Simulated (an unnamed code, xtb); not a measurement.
One start, two levels: Al2(mu-Me)2H4 (intended: bonds 1 Al–Al, 4 Al–C, 4 Al–H, 6 C–H), all coordinates scaled by 0.88.

```xyz
14

Al     0.0505     1.0347    -0.5455
Al     0.1411    -0.6429     0.9750
C     -1.4398     0.1526     0.2337
H     -1.9759     0.9330     0.0166
H     -1.8563    -0.1819     1.0467
H     -1.6758    -0.5045    -0.4493
H      0.4592     2.1463     0.1305
H     -0.2599     1.1519    -1.8723
C      1.3307    -0.3888    -0.4850
H      1.9810    -0.9449    -0.0256
H      1.8884     0.2387    -0.9764
H      0.9481    -0.9694    -1.1685
H      0.5301    -0.0400     2.1341
H     -0.1213    -1.9848     0.9860
```
Charge 0, spin multiplicity 1.

With GFN2-xTB (xtb 6.7.1) the first stationary point (minimum) lies 121.1 kcal/mol below the start; the intended bonds are there; point group C2v.

Q: What does PBE0/def2-TZVP, restricted (unnamed code) give from the same start?

A: The same connectivity: the first stationary point (minimum) lies 116.3 kcal/mol below the start; the intended bonds are there; point group C2v.
Bond lengths (Å): Al1–Al2 2.561, Al1–C3 2.130, Al1–H7 1.585, Al1–H8 1.583, Al1–C9 2.130, Al2–C3 2.130, Al2–C9 2.130, Al2–H13 1.585, Al2–H14 1.583, C3–H4 1.100, C3–H5 1.100, C3–H6 1.091, C9–H10 1.100, C9–H11 1.100 (the first ones only); angles (°): Al2–Al1–C3 53.0, Al2–Al1–H7 110.1, Al2–Al1–H8 126.3, Al2–Al1–C9 53.0, C3–Al1–H7 109.1, C3–Al1–H8 104.6, C3–Al1–C9 104.1, H7–Al1–H8 123.7, H7–Al1–C9 109.1, H8–Al1–C9 104.6, Al1–Al2–C3 53.0, Al1–Al2–C9 53.0, Al1–Al2–H13 110.1, Al1–Al2–H14 126.3 (the first ones only).  Bonds are judged by distance (1.2 times the sum of covalent radii, 1.32 for bridging hydrogen, 1.5 where pieces are held stiffly; atoms across a flat four-ring of two O, N, S or halogen bridges, and doubly bridged s-block atoms, are not joined).
